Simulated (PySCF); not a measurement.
Gas-phase reaction: SiHCl₂ + SiCl + 2 H → H₃SiSiCl₃

Computed with PySCF and rigid-rotor harmonic-oscillator thermochemistry at 1 bar. † marks an energy on the PBE0/def2-TZVP geometry and frequencies; other levels use their own. MP2 and CCSD(T) freeze the core. 6-31G* has spherical d functions here. Open shells (unrestricted): SiHCl₂ (multiplicity 2), SiCl (multiplicity 2, electronic degeneracy 4), H (multiplicity 2); the rest are closed-shell singlets. Spin-orbit splitting is ignored; it lowers the true energy and changes the entropy of SiCl. B3LYP is the form with VWN-RPA correlation. SiHCl₂, H₃SiSiCl₃: computed as isolated molecules; such fragments, hydroxides, amides, oligomers or adducts are transient or little studied in the gas. MP2 isn't extrapolated to the basis-set limit; its ΔH°(298 K) is -838.9 kJ in def2-SVP and -871.8 kJ in def2-TZVPP. CCSD(T) isn't extrapolated to the basis-set limit. The harmonic model lacks anharmonicity and excited electronic states, which grow with temperature; levels with a mode under 35 cm⁻¹ are left out. Internal rotation in H₃SiSiCl₃ is treated as a harmonic vibration of one conformer, which makes the entropy rough.

| level | ΔE electronic, kJ | ΔH°(298 K), kJ | ΔS°(298 K), J/K | ΔG°(1600 K), kJ |
|---|---|---|---|---|
| B3LYP/6-31G* | -880 | -842 | -391 | -211 |
| BLYP/def2-TZVP† | -850 | -813 | -388 | -187 |
| CCSD(T)/def2-SVP† | -880 | -843 | -388 | -218 |
| HF/6-31G* | -720 | -679 | -395 | -40 |
| HF/def2-TZVP† | -726 | -688 | -388 | -63 |
| MP2/def2-SVP† | -876 | -839 | -388 | -213 |
| MP2/def2-TZVPP† | -909 | -872 | -388 | -246 |
| PBE/def2-SVP | -879 | -843 | -388 | -219 |
| PBE0/def2-TZVP | -891 | -854 | -388 | -228 |
| ωB97X-V/def2-TZVP† | -935 | -898 | -388 | -272 |
ΔH° is lowest at ωB97X-V/def2-TZVP† and highest at HF/6-31G*. No reference value is set beside these.
